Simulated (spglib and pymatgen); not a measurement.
## NaHg3 structure problem

Space group P6₃/mmc (No. 194); a = 6.5946 Å, b = 6.5946 Å, c = 5.2149 Å, α = 90.00°, β = 90.00°, γ = 120.00°

```json
[
 {"atom": "Na", "site": "2d", "symmetry": "-6m2", "x": "0.6667", "y": "0.3333", "z": "0.2500"},
 {"atom": "Hg", "site": "6h", "symmetry": "mm2", "x": "0.1663", "y": "0.3326", "z": "0.2500"}
]
```

Task: Which reflections appear in the electron diffraction pattern down [010]?

Result: one of each Friedel pair, out to 0.65 1/Å (kinematic intensities, thin crystal, no double diffraction; above 0.5 % of the strongest):

```
hkl     g (1/Å)  d (Å)  I (%)
------  -------  -----  -----
100       0.175  5.711    2.0
101       0.260  3.851    5.4
1 0 -1    0.260  3.851    5.4
200       0.350  2.856     28
002       0.384  2.607    100
201       0.399  2.505     71
2 0 -1    0.399  2.505     71
102       0.422  2.372    1.4
1 0 -2    0.422  2.372    1.4
202       0.519  1.926     16
2 0 -2    0.519  1.926     16
300       0.525  1.904    3.9
103       0.601  1.663    2.3
1 0 -3    0.601  1.663    2.3
302       0.650  1.538    2.7
3 0 -2    0.650  1.538    2.7
```

The structure is the DFT-relaxed one (GGA, GGA+U or r2SCAN) of Materials Project entry mp-1186152. By spglib and pymatgen, symprec 0.01 Å.
